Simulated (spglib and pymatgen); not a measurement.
# TaAlCu structure problem

Input:

```
CELL_PARAMETERS angstrom
      8.02905     0.00000     0.00000
      0.00000     2.51501     4.25960
      0.00000    -2.51501     4.25960
ATOMIC_POSITIONS crystal
  Ta 0.18875 0.66469 0.66469
  Ta 0.81125 0.66469 0.66469
  Ta 0.31649 0.33736 0.33736
  Ta 0.68351 0.33736 0.33736
  Al 0.26260 0.00546 0.00546
  Al 0.73740 0.00546 0.00546
  Al 0.00000 0.64925 0.16535
  Al 0.00000 0.16535 0.64925
  Cu 0.00000 0.16248 0.16248
  Cu 0.50000 0.34929 0.82887
  Cu 0.50000 0.82887 0.34929
  Cu 0.50000 0.82973 0.82973
```

### Question
What is the symmetry of this crystal? Give space group, standard cell and sites.

### Answer
Orthorhombic, point group mm2, Pearson symbol oS24; the primitive cell holds 12 atoms. Sites, in one of the equivalent choices of origin:

Space group Amm2 (No. 38); a = 8.029 Å, b = 5.030 Å, c = 8.519 Å, α = β = γ = 90.00°

| atom | site | symmetry | x | y | z |
|---|---|---|---|---|---|
| Ta | 4c | .m. | 0.1887 | 0.0000 | 0.6647 |
| Ta | 4c | .m. | 0.3165 | 0.0000 | 0.3374 |
| Al | 4c | .m. | 0.2626 | 0.0000 | 0.0055 |
| Al | 4d | m.. | 0.0000 | 0.2420 | 0.4073 |
| Cu | 2a | mm2 | 0.0000 | 0.0000 | 0.1625 |
| Cu | 4e | m.. | 0.5000 | 0.2602 | 0.0891 |
| Cu | 2b | mm2 | 0.5000 | 0.5000 | 0.3297 |

Structure: Materials Project mp-1218096, relaxed with DFT. Worked out with spglib and pymatgen to 0.01 Å.
